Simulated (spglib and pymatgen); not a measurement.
The cell below is in an arbitrary setting: basis, origin, orientation and order of atoms are not standard.

```xyz
28
Lattice="-3.5306 0.0000 7.9898 0.0000 -8.2270 0.0000 10.3555 8.2270 -7.9898" Properties=species:S:1:pos:R:3 pbc="T T T"
Cl     4.7954     5.7166     1.1960
Cl    -0.4884     1.6031     4.6940
Cl     1.2769    -3.1032     0.6990
Cl     6.5607     1.0103    -2.7989
La     6.4387     7.0038    -0.9005
La     8.2040    -0.2769    -4.8955
La    -2.1317    -5.3367     6.7905
La    -0.3664    -4.3904     2.7956
O      5.9626     2.7989    -0.0117
O     -1.6556    -1.3146     5.9017
O      3.5462     2.5485    -0.0871
O      7.7279     3.9280    -4.0067
O      4.9320     0.5554     0.0293
O      1.2646     0.5828    -0.0451
O      2.9056    -3.5581    -2.1292
O      1.1403     2.0580     1.8657
O      5.3115     4.1784    -4.0820
O      0.1097    -0.1855     1.9068
O      6.5730     4.6963    -2.0548
O      4.2915    -1.5650    -2.0128
O      6.6974    -2.0555    -3.9656
O      2.5261     0.0649     1.9821
O     -0.5007    -2.0829     3.9499
O      8.3383     2.0306    -6.0497
S      1.2724     0.6338     1.4752
S      4.7999     1.9796     0.4198
S     -0.4929    -2.1339     5.4702
S      6.5652     4.7473    -3.5751
```

Reduce this cell to its standard setting and name the space group.

Monoclinic, point group 2/m, Pearson symbol mP28; the primitive cell holds 28 atoms. Sites, in one of the equivalent choices of origin:

Space group P2₁/c (No. 14); a = 6.8249 Å, b = 8.2270 Å, c = 8.7351 Å, α = 90.00°, β = 113.84°, γ = 90.00°

```
atom  site  symmetry       x       y       z
----  ----  --------  ------  ------  ------
La      4e         1  0.3789  0.3075  0.2687
S       4e         1  0.7757  0.4182  0.0660
Cl      4e         1  0.2739  0.0360  0.0311
O       4e         1  0.0077  0.8491  0.3705
O       4e         1  0.3238  0.5880  0.1242
O       4e         1  0.2183  0.0913  0.3851
O       4e         1  0.6333  0.3186  0.1201
```

Structure: Materials Project mp-559820, relaxed with DFT. Analysis: spglib and pymatgen, 0.01 Å.
